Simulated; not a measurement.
**fcc Co(111) / fcc Ag(111) interface: specific resistance**

How much resistance does one fcc Co(111) / fcc Ag(111) interface add to a current across the layers? Experiment: current-perpendicular-to-plane resistances of sputtered multilayers at 4.2 K give 2AR* = 1.12 ± 0.06 fΩ m² and a spin-asymmetry γ = 0.85 (J. Bass, CPP magnetoresistance of magnetic multilayers: a critical review, arXiv:1511.07387 (2015), Table 13). Those interfaces are textured, rough and intermixed over some layers.

Calculated with an electronic-structure code; plane-wave DFT, PBE, PAW files, collinear spin; ballistic transport by layer matching (Landauer), zero bias, in the first sound run; inputs show where later runs differ.

### 1. Starting point

The cell holds 18 atoms: 9 Co and 9 Ag. Cell: a = 2.697 Å, b = 2.697 Å, c = 40.244 Å, α = 90.0°, β = 90.0°, γ = 120.0°. It derives from Co and Ag. Regions: Co, 9 atoms (9 Co); Ag, 9 atoms (9 Ag). The structure's axis is c.

### 2. Transmission: PBE

Both metals share one in-plane lattice, the mean of the two, each at its own atomic volume. The two leads are named in the middle of each metal, so that only one of the cell's two interfaces is crossed. The mesh across the current, 52×52, is finer than the density's, because channels open and close sharply across the zone. Energies from -0.27 to 0.27 eV in steps of 0.036 eV cover the slope of the Fermi function at 300 K, so the program can form a conductance.

Input file input.yaml:

```yaml
crystal:
  lattice:
    - [2.6971855982, 0.0, 0.0]
    - [-1.3485927991, 2.3358312468, 0.0]
    - [0.0, 0.0, 40.2442047134]
  atoms:
    - { symbol: Co, position: [0.0, 0.0, 0.0248482982], spin: 2.0 }
    - { symbol: Co, position: [0.3333333333, 0.6666666667, 0.0686860335], spin: 2.0 }
    - { symbol: Co, position: [0.6666666667, 0.3333333333, 0.1125237687], spin: 2.0 }
    - { symbol: Co, position: [0.0, 0.0, 0.1563615039], spin: 2.0 }
    - { symbol: Co, position: [0.3333333333, 0.6666666667, 0.2001992392], spin: 2.0 }
    - { symbol: Co, position: [0.6666666667, 0.3333333333, 0.2440369744], spin: 2.0 }
    - { symbol: Co, position: [0.0, 0.0, 0.2878747097], spin: 2.0 }
    - { symbol: Co, position: [0.3333333333, 0.6666666667, 0.3317124449], spin: 2.0 }
    - { symbol: Co, position: [0.6666666667, 0.3333333333, 0.3755501801], spin: 2.0 }
    - { symbol: Ag, position: [0.0, 0.0, 0.4311057357] }
    - { symbol: Ag, position: [0.3333333333, 0.6666666667, 0.4983791116] }
    - { symbol: Ag, position: [0.6666666667, 0.3333333333, 0.5656524874] }
    - { symbol: Ag, position: [0.0, 0.0, 0.6329258633] }
    - { symbol: Ag, position: [0.3333333333, 0.6666666667, 0.7001992392] }
    - { symbol: Ag, position: [0.6666666667, 0.3333333333, 0.767472615] }
    - { symbol: Ag, position: [0.0, 0.0, 0.8347459909] }
    - { symbol: Ag, position: [0.3333333333, 0.6666666667, 0.9020193668] }
    - { symbol: Ag, position: [0.6666666667, 0.3333333333, 0.9692927427] }
magnetization:
  spin_polarized: true
kpoints:
  mp_grid: { grid: [16, 16, 1] }
hamiltonian:
  xc: pbe
scf:
  occupations: { method: fermi_dirac, width: 0.1 }
output:
  transmission:
    leads: [[3, 4], [12, 13]]
    kmesh: [52, 52]
    e_range: [-0.27, 0.27]
    de: 0.036
  write_potential: true
  write_density: true
  volumetric_format: npy
  elf: true
```

The run is started by

```sh
$ dft run input.yaml --threads 4 --pin off --max-ram 15360MiB --backend cpu --events-out ev --progress --plain --runs-dir out
```

Then come: resistance: PBE; transmission: PBE, coarse mesh, least span asked of the mesh across the current 40 Å; resistance: PBE, coarse mesh; transmission: LDA; resistance: LDA; transmission: r2SCAN, cutoff 500 eV; resistance: r2SCAN; transmission: PBE on the lower metal's lattice, k-mesh 17×17×1, in plane spacing 2.505 Å; resistance: PBE on the lower metal's lattice; transmission: PBE on the upper metal's lattice, k-mesh 15×15×1, in plane spacing 2.8894 Å; resistance: PBE on the upper metal's lattice.

What does the calculation give for the 2AR*, PBE; and 2AR*, LDA?

One interface gives 2AR* = 1.83 fΩ m² (PBE). The functionals span 1.52 to 1.84 fΩ m². A mesh a third as fine gives 2.16 against 1.83 fΩ m².

- 2AR*, PBE: 1.83 fΩ m²
- spin asymmetry γ, PBE: 0.808
- 2AR*, LDA: 1.84 fΩ m²
- spin asymmetry γ, LDA: 0.814
- 2AR*, r2SCAN: 1.52 fΩ m²
- spin asymmetry γ, r2SCAN: 0.716
- 2AR*, PBE on the lower metal's lattice: 3.09 fΩ m²
- spin asymmetry γ, PBE on the lower metal's lattice: 0.624
- 2AR*, PBE on the upper metal's lattice: 1.18 fΩ m²
- spin asymmetry γ, PBE on the upper metal's lattice: 0.623

The misfit of 14.3 % is shared out in plane at constant volume, which leaves both metals far from their own cubic or hexagonal shape; the values belong to these strained forms. With a misfit of 14.3 %, the choice of the common lattice gives 3.09 on the lower metal's and 1.18 fΩ m² on the upper one's. Against the measured 1.12 fΩ m², PBE gives 1.83, a ratio of 1.6: fair agreement. A misfit of 14.3 % forced into one lattice distorts both Fermi surfaces, while real films relax by dislocations. The computed spin asymmetry is 0.81 against 0.85, the same sign. The formula assumes diffuse scattering between interfaces; layers sit on ideal sites at each metal's own atomic volume. One magnetic start was tried, and the two spins conduct in parallel without mixing.

Measured cost of this study's runs, whether or not they are used above (CoAg, 18 atoms), all on 4 threads of Arm Neoverse V1, shared host:

| run | level | k-mesh | cutoff | wall time |
| --- | --- | --- | --- | --- |
| SCF and transmission | PBE, spin-polarised | 16×16×1 | 420 eV | 6.8 min |
| SCF and transmission (altered settings) | PBE, spin-polarised | 16×16×1 | 420 eV | 2.9 min |
| SCF and transmission | LDA, spin-polarised | 16×16×1 | 420 eV | 3.9 min |
| SCF and transmission | r2SCAN, spin-polarised | 16×16×1 | 500 eV | 9.3 min |
| SCF and transmission | PBE, spin-polarised | 17×17×1 | 420 eV | 4.1 min |
| SCF and transmission | PBE, spin-polarised | 15×15×1 | 420 eV | 3.7 min |

[Logs are printed without paths, hosts, clocks, repeated set-up lines and the standing remarks that a program may print on its own settings, such as how far it seeks lower states.]

[Hosts, paths, dates, database ids (printed as entryN), source tags and the programs' standing remarks are cut or masked in the printed files.]
